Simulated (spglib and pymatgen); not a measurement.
**Ga3Te3As in Cm**

Space group Cm (No. 8); a = 13.921 Å, b = 4.172 Å, c = 7.308 Å, α = γ = 90.00°, β = 98.97°

```tsv
atom	site	symmetry	x	y	z
Ga	2a	m	0.0020	0.0000	0.0166
Ga	2a	m	0.2491	0.5000	0.2629
Ga	2a	m	0.0031	0.5000	0.4831
Te	2a	m	0.1909	0.5000	0.5814
Te	2a	m	0.4261	0.0000	0.8081
Te	2a	m	0.1953	0.0000	0.0337
As	2a	m	0.4335	0.5000	0.3143
```

Q: Decompose the zone-centre vibrations into irreducible representations and say which are IR or Raman active.

A: Point group m, 7 atoms in the primitive cell, 21 modes. Γ = 14A' + 7A''. Acoustic: 2A' + A''. IR active: 12A' + 6A''. Raman active: 12A' + 6A''. Silent: none. (Labels as in phonopy's character tables, standard setting.)

The structure is the DFT-relaxed one (GGA, GGA+U or r2SCAN) of Materials Project entry mp-1224881. (spglib and pymatgen; tolerance 0.01 Å.)
